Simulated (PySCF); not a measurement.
Gas-phase reaction: Sb2 + 6 HI → 2 SbI3 + 3 H2

Method: PySCF energies (xtb for GFN2) plus ideal-gas RRHO corrections (1 bar). † marks an energy on the PBE0/def2-TZVP geometry and frequencies; other levels use their own. CCSD(T) freezes the core. All species are closed-shell singlets. I, Sb: scalar-relativistic def2 core potential, no spin-orbit coupling. CCSD(T) isn't extrapolated to the basis-set limit; its ΔH°(298 K) is -305.6 kJ in def2-SVP and -370.6 kJ in def2-TZVPP. The harmonic model lacks anharmonicity and excited electronic states, which grow with temperature; levels with a mode under 35 cm⁻¹ are left out. Soft modes under 120 cm⁻¹ make the harmonic entropy rough for SbI3.

ΔH° and ΔS° at 298 K: CCSD(T)/def2-TZVPP† -371 kJ, -303 J/K; GFN2-xTB -540 kJ, -302 J/K; HF/def2-TZVP† -385 kJ, -303 J/K.

With the heat capacities included, give log10 K (1 bar) at 500, 1000, 1200, 1600, 1800 K from CCSD(T)/def2-TZVPP†, GFN2-xTB, HF/def2-TZVP†.


```tsv
T (K)	CCSD(T)/def2-TZVPP†	GFN2-xTB	HF/def2-TZVP†
500	23.1	40.9	24.7
1000	4.5	13.4	5.3
1200	1.5	9.0	2.1
1600	-2.2	3.4	-1.7
1800	-3.4	1.6	-3.0
```
